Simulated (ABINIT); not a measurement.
Worked example: self-consistent single point of ZnO (P3m1, 4 atoms in the cell) in ABINIT.

Level of theory: PBE, PAW (JTH v2.0 PBE PAW) (plane waves; ABINIT).

The change in words: lattice scaled by 0.98. Reference geometry:
```xyz
4
Lattice="1.6299 -2.8230 0.0000 1.6299 2.8230 0.0000 0.0000 0.0000 5.2256" Properties=species:S:1:pos:R:3 pbc="T T T"
Zn     1.6299    -0.9410     2.6628
Zn     1.6299     0.9410     0.0000
O      1.6299    -0.9410     4.6090
O      1.6299     0.9410     1.9962
```

Reference input (self-consistent single point, DFT, PBE, plane waves, PAW (JTH v2.0 PBE PAW)): pseudos = [Zn.GGA_PBE-JTH.xml, O.GGA_PBE-JTH.xml]; ecut = 30 Ha; pawecutdg = 60 Ha; pawxcdev = 0; occopt = 3; tsmear = 0.02 eV; ngkpt = 4 4 2; nshiftk = 1; shiftk = 0 0 0; potentials = JTH v2.0 PBE PAW; nband = 24; kptopt = 1. This run's input differs from it in these lines:

```diff
@@ -3,3 +3,3 @@
 pseudos "Zn.GGA_PBE-JTH.xml, O.GGA_PBE-JTH.xml"
-acell 6.1600343965 6.1600343965 9.8750095286
+acell 6.0368341298 6.0368341298 9.6775085822
 rprim
@@ -13,6 +13,6 @@
 xcart
-         1.6298749105   -0.9410087183    2.6628138278
-         1.6298749105    0.9410087183    0.0000000000
-         1.6298749105   -0.9410087183    4.6090056600
-         1.6298749105    0.9410087183    1.9961906600
+         1.5972775237   -0.9221886083    2.6095573475
+         1.5972775237    0.9221886083    0.0000000000
+         1.5972775237   -0.9221886083    4.5168251940
+         1.5972775237    0.9221886083    1.9562666940
       Angstrom
```

Output, abridged:

```
--- !BeginCycle
solver: {iscf: 17, nstep: 60, nline: 4, wfoptalg: 10, }
tolerances: {tolvrs: 1.00E-12, }
...

     iter   Etot(hartree)      deltaE(h)  residm     nres2
 ETOT  1  -159.26214199713    -1.593E+02 8.997E+00 1.317E+01
 ETOT  2  -161.04289525707    -1.781E+00 6.460E-01 5.542E+01
 ETOT  3  -160.99162845218     5.127E-02 1.672E-01 2.607E+01
 ETOT  4  -160.95386283070     3.777E-02 2.834E-02 8.888E-01
 ETOT  5  -160.97459405154    -2.073E-02 2.503E-02 1.174E+01
   [... 51 lines left out ...]
 ETOT 57  -160.97293206297     3.979E-13 1.412E-05 2.525E-11
 ETOT 58  -160.97293206297    -3.979E-13 3.909E-05 8.227E-12
 ETOT 59  -160.97293206297    -7.105E-13 1.310E-05 2.750E-11
 ETOT 60  -160.97293206297     4.263E-13 3.600E-05 4.114E-11

 Cartesian components of stress tensor (hartree/bohr^3)
  sigma(1 1)= -3.99350065E-04  sigma(3 2)=  0.00000000E+00
  sigma(2 2)= -3.99350066E-04  sigma(3 1)=  0.00000000E+00
  sigma(3 3)= -4.95230791E-04  sigma(2 1)=  0.00000000E+00
 scprqt:  WARNING -
  nstep=   60 was not enough SCF cycles to converge;
  density residual=  4.114E-11 exceeds tolvrs=  1.000E-12

 ----iterations are completed or convergence reached----

 reduced coordinates (array xred) for    4 atoms
       0.666666669562      0.333333334780      0.509568002234
       0.333333336229      0.666666668113      0.000000000000
   [... lines left out ...]
 Fermi (or HOMO) energy (hartree) =   0.26778   Average Vxc (hartree)=  -0.38475
 Fermi (or HOMO) energy (eV) =   7.28665   Average Vxc (eV)= -10.46961
   [... lines left out ...]
 Eigenvalues (   eV  ) for nkpt=   8  k points:
 prteigrs : prtvol=0 or 1, do not print more k-points.

--- !EnergyTerms
kinetic             :  2.85514625712475E+01
hartree             :  3.95466388073688E+01
xc                  : -9.42483685550869E+00
Ewald energy        : -1.10688059384350E+02
psp_core            :  3.02624645546713E+00
local_psp           : -1.46794720517437E+02
internal            : -1.60972930093914E+02
'-kT*entropy'       : -1.44252720316496E-12
total_energy        : -1.60972930093915E+02
total_energy_eV     : -4.38029619185447E+03
...

-Cartesian components of stress tensor (GPa)         [Pressure=  1.2690E+01 GPa]
- sigma(1 1)= -1.17492826E+01  sigma(3 2)=  0.00000000E+00
- sigma(2 2)= -1.17492826E+01  sigma(3 1)=  0.00000000E+00
- sigma(3 3)= -1.45701905E+01  sigma(2 1)=  0.00000000E+00

 Calculation completed.
```

The run ended unconverged after 60 iterations. 

The starting cell has typed, rounded lattice constants, without a prior relaxation at this level. Its lattice was rescaled by up to half a per cent. One atom was moved a little off its site on purpose. For this run, on top of that: lattice scaled by 0.98.

Cost on one core of a shared machine: roughly 3 min.
